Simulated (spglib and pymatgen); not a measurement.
Total pair distribution g(r) of the ideal crystal, all pairs weighted alike, broadened by a Gaussian of σ = 0.08 Å:

(r (Å), g(r)): (2.4, 0.00); (2.5, 0.14); (2.6, 1.45); (2.7, 3.43); (2.8, 2.14); (2.9, 2.05); (3.0, 2.91); (3.1, 1.62); (3.2, 1.27); (3.3, 1.61); (3.4, 2.02); (3.5, 1.31); (3.6, 0.53); (3.7, 0.09); (3.8, 0.23); (3.9, 0.61); (4.0, 0.43); (4.1, 0.15); (4.2, 0.49); (4.3, 1.01); (4.4, 1.26); (4.5, 1.33); (4.6, 0.98); (4.7, 0.53); (4.8, 0.14); (4.9, 0.10); (5.0, 0.62); (5.1, 1.76); (5.2, 2.33); (5.3, 2.12); (5.4, 1.93); (5.5, 0.86); (5.6, 0.84); (5.7, 0.79); (5.8, 0.66); (5.9, 1.26); (6.0, 1.21)

### Question
Pick the candidate that matches the pair distribution.
(A) Yb(GeRu)2, I4/mmm (No. 139), a = b = 4.2770 Å, c = 9.9225 Å, α = β = γ = 90.00°
(B) Yb(MnSi)2, I4/mmm (No. 139), a = b = 3.9295 Å, c = 10.3420 Å, α = β = γ = 90.00°
(C) YbMnGe, P-62m (No. 189), a = b = 6.8530 Å, c = 4.3865 Å, α = β = 90.00°, γ = 120.00°
(D) Yb(MnAs)2, P-3m1 (No. 164), a = b = 3.9883 Å, c = 6.9173 Å, α = β = 90.00°, γ = 120.00°

### Answer
C, YbMnGe, P-62m (No. 189), a = b = 6.8530 Å, c = 4.3865 Å, α = β = 90.00°, γ = 120.00°

Other candidates: Yb(MnSi)2, DFT-relaxed, Materials Project mp-13398; Yb(MnAs)2, DFT-relaxed, Materials Project mp-9592; Yb(GeRu)2, DFT-relaxed, Materials Project mp-21366.

Coordinates from mp-21062 of the Materials Project (computed, not measured). Worked out with spglib and pymatgen to 0.01 Å.
